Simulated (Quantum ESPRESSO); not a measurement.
K3BiF6: field gradients at the nuclei

```xyz
10
Lattice="0.0000 4.7965 4.7965 4.7965 0.0000 4.7965 4.7965 4.7965 0.0000" Properties=species:S:1:pos:R:3 pbc="T T T"
K      7.1947     7.1947     7.1947
K      2.3982     2.3982     2.3982
K      4.7965     4.7965     4.7965
Bi     0.0000     0.0000     0.0000
F      2.2655     4.7965     4.7965
F      7.3275     4.7965     4.7965
F      4.7965     2.2655     4.7965
F      4.7965     7.3275     4.7965
F      4.7965     4.7965     2.2655
F      4.7965     4.7965     7.3275
```
Geometry: a computed entry of the Materials Project; it was not checked against measured cells. It is K3BiF6 in Fm-3m; whether this form has been observed was not checked. Stability against distortions was not tested.

Convention: |Vzz| is the largest principal value, η_Q = (Vxx − Vyy)/Vzz, |C_Q| = |eQVzz/h|. Cores are frozen. Against all-electron runs on small test molecules, this scheme's |Vzz| missed by −6 to +4 % (−29 % in KF) on F.

Quadrupole moments taken as inputs (sizes, barn, from the tables of PySCF and pymatgen): ³⁹K 0.0585, ²⁰⁹Bi 0.516.

Q: What do the calculations give at each independent site (field gradients by a PBE PAW density (pw.x of a modified build of Quantum ESPRESSO, JTH datasets) with the all-electron reconstruction of Petrilli and co-workers, 22.5 Ha, k-mesh 4×4×4 through Γ)?

A: 
```
site                         site symmetry  Vzz (a.u.)   η_Q  ∣C_Q∣ (MHz)
---------------------------  -------------  ----------  ----  -----------
K1 (atoms 1, 2)                       -43m           0     –      0 (³⁹K)
K2 (atom 3)                           m-3m           0     –      0 (³⁹K)
Bi (atom 4)                           m-3m           0     –    0 (²⁰⁹Bi)
F (atoms 5, 6, 7, 8, 9, 10)            4mm       0.354  0.00            –
```
